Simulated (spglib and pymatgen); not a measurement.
The cell below is in an arbitrary setting: basis, origin, orientation and order of atoms are not standard.

```
Cs2KBiBr6
1.0
    6.04152     0.00000     6.04152
   12.08304     0.00000     0.00000
   12.08304     6.04152     6.04152
Bi Br Cs K
1 6 2 1
Cartesian
 23.75163   5.62466  10.44506
 11.66859   2.45262   4.40354
 26.62111   5.62466  10.44506
 17.71011   2.75517   4.40354
 23.75163   5.62466   7.57558
 17.71011   5.62466   7.27302
 20.88215   5.62466  10.44506
 14.68935   2.60390   7.42430
 20.73087   2.60390   7.42430
 17.71011   5.62466  10.44506
```

Question: Determine the space group and list the independent atoms.

Answer: Cubic, point group m-3m, Pearson symbol cF40; the primitive cell holds 10 atoms. Sites, in one of the equivalent choices of origin:

Space group Fm-3m (No. 225); a = 12.083 Å, b = 12.083 Å, c = 12.083 Å, α = 90.00°, β = 90.00°, γ = 90.00°

```csv
atom,site,symmetry,x,y,z
K,4b,m-3m,0.5000,0.5000,0.5000
Cs,8c,-43m,0.2500,0.2500,0.2500
Bi,4a,m-3m,0.0000,0.0000,0.0000
Br,24e,4m.m,0.0000,0.0000,0.2375
```

Coordinates from mp-1112789 of the Materials Project (computed, not measured). Analysis: spglib and pymatgen, 0.01 Å.
